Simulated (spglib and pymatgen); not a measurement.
Film: EuCuTeF, P4/nmm, origin choice 1 (No. 129), a = b = 4.2238 Å, c = 9.2109 Å, α = β = γ = 90.00°.

Substrate: Cu, Fm-3m (No. 225), a = b = c = 3.5774 Å, α = β = γ = 90.00°; face (111).

How well do low-index faces of EuCuTeF match Cu (111)? Give a small common cell within about 3 % in length and 1 % in angle.

This is not unique; one that fits is lattice matching after Zur and McGill, cells up to 250 Å², about 3 % in length and 1 % in angle, strain as put on the film; geometry alone, chemistry at the interface ignored.

```tsv
film face	film meshes	substrate meshes	area (Å²)	side 1 (Å)	side 2 (Å)	angle (°)	strain 1 (%)	strain 2 (%)
(001)	12	38	210.6	13.39	16.59	71.5	+0.2	-1.8
(100)	5	36	199.5	10.12	19.76	86.3	-0.1	+2.7
(110)	4	40	221.7	11.03	20.24	83.4	+0.4	+0.4
(101)	none	–	–	–	–	–	–	–
```

Cu: Coordinates from mp-30 of the Materials Project (computed, not measured).

Coordinates from mp-13339 of the Materials Project (computed, not measured). (spglib and pymatgen; tolerance 0.01 Å.)
